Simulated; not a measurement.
Someone proposes this structure and relaxes it. [Al(Me)2(NH3)]+, multiplicity 1.

```xyz
13

Al     0.0184     0.4236     0.1105
C      1.4690     1.0450    -1.0360
H      2.3974     0.4967    -0.8345
H      1.7400     2.1086    -0.7601
H      1.2598     1.0533    -2.0493
C     -1.4251     0.5520     1.4552
H     -2.1558    -0.2674     1.3566
H     -2.0746     1.4591     1.2688
H     -1.0598     0.6412     2.4520
N     -0.0490    -1.6010    -0.4166
H     -0.6865    -1.7433    -1.1938
H     -0.3377    -2.2242     0.3697
H      0.9038    -1.9436    -0.7225
```
Charge +1, spin multiplicity 1.

Level of theory: PBE/def2-TZVP, unrestricted.

After 30 energy evaluations the energy has fallen by 0.317 eV and the intended bonds are there, in a shape that is planar with angles of 108°, 109° and 143°. The end point (C1): very flat minimum (lowest mode 18 cm⁻¹; its symmetry is not resolved).

Final distances Al1–C2 1.930 Å, Al1–C6 1.931 Å, Al1–N10 2.040 Å; angles at Al1 108, 109, 143°.

No other multiplicity that converged ends lower. At the end point <S²> = 0.00. Bonds are judged by distance (1.2 times the sum of covalent radii, 1.32 for bridging hydrogen, 1.5 where pieces are held stiffly; atoms across a flat four-ring of two O, N, S or halogen bridges, and doubly bridged s-block atoms, are not joined).
